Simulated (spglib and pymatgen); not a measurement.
Space group Pnnm (No. 58); a = 4.282 Å, b = 4.714 Å, c = 2.824 Å, α = 90.00°, β = 90.00°, γ = 90.00°

```csv
atom,site,symmetry,x,y,z
Fe,4g,..m,0.2495,0.1564,0.5000
C,2a,..2/m,0.0000,0.0000,0.0000
```

**Question.** List the spots of the zero-order Laue zone for the beam along [010].

**Answer.** one of each Friedel pair, out to 0.93 1/Å (kinematic intensities, thin crystal, no double diffraction; above 0.5 % of the strongest):

| hkl | g (1/Å) | d (Å) | I (%) |
|---|---|---|---|
| 101 | 0.424 | 2.357 | 7.5 |
| 1 0 -1 | 0.424 | 2.357 | 7.5 |
| 200 | 0.467 | 2.141 | 100 |
| 002 | 0.708 | 1.412 | 97 |
| 301 | 0.785 | 1.274 | 1.8 |
| 3 0 -1 | 0.785 | 1.274 | 1.8 |
| 202 | 0.848 | 1.179 | 33 |
| 2 0 -2 | 0.848 | 1.179 | 33 |
| 400 | 0.934 | 1.070 | 49 |

The structure is the DFT-relaxed one (GGA, GGA+U or r2SCAN) of Materials Project entry mp-1871. By spglib and pymatgen, symprec 0.01 Å.
